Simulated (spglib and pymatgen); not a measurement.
## Ti₄Mn(PO₄)₆: a form to analyse

Ti₄Mn(PO₄)₆: trigonal, a = 8.5656 Å, b = 8.5656 Å, c = 20.9248 Å, α = 90.00°, β = 90.00°, γ = 120.00°.

**Question.** Compute d for (301) and (311) and their interplanar angle.

**Answer.** d(301) = 2.456 Å, d(311) = 2.048 Å, angle between normals 13.9°; both lie in the zone [-1 0 3].

**Question.** Compute d for (-2 3 3) and (3 -2 2) and their interplanar angle.

**Answer.** d(-2 3 3) = 2.601 Å, d(3 -2 2) = 2.708 Å, angle between normals 127.4°; both lie in the zone [12 13 -5].

**Question.** Compute d for (-2 0 3) and (1 -1 1) and their interplanar angle.

**Answer.** d(-2 0 3) = 3.275 Å, d(1 -1 1) = 6.992 Å, angle between normals 105.0°; both lie in the zone [352].

Structure: Materials Project mp-19383, relaxed with DFT. Analysis: spglib and pymatgen, 0.01 Å.
